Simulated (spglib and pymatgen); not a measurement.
## TbNiO$_{3}$: one structure

Space group Pnma (No. 62); a = 5.497 Å, b = 7.412 Å, c = 5.180 Å, α = 90.00°, β = 90.00°, γ = 90.00°

```json
[
 {"atom": "Tb", "site": "4c", "symmetry": ".m.", "x": "0.4290", "y": "0.2500", "z": "0.4817"},
 {"atom": "Ni", "site": "4b", "symmetry": "-1", "x": "0.0000", "y": "0.0000", "z": "0.5000"},
 {"atom": "O", "site": "4c", "symmetry": ".m.", "x": "0.0242", "y": "0.2500", "z": "0.5951"},
 {"atom": "O", "site": "8d", "symmetry": "1", "x": "0.1980", "y": "0.0482", "z": "0.1977"}
]
```

Question: List the spots of the zero-order Laue zone for the beam along [011].

Answer: one of each Friedel pair, out to 0.73 1/Å (kinematic intensities, thin crystal, no double diffraction; above 0.5 % of the strongest):

```csv
hkl,g (1/Å),d (Å),I (%)
0 1 -1,0.236,4.246,2.3
1 1 -1,0.298,3.360,22
1 -1 1,0.298,3.360,22
200,0.364,2.749,100
2 1 -1,0.433,2.307,1.5
2 -1 1,0.433,2.307,1.5
0 2 -2,0.471,2.123,42
1 2 -2,0.505,1.980,4.4
1 -2 2,0.505,1.980,4.4
3 1 -1,0.594,1.682,49
3 -1 1,0.594,1.682,49
0 3 -3,0.707,1.415,3.1
400,0.728,1.374,10
1 3 -3,0.730,1.371,0.5
1 -3 3,0.730,1.371,0.5
```

Structure: Materials Project mp-755865, relaxed with DFT. Analysis: spglib and pymatgen, 0.01 Å.
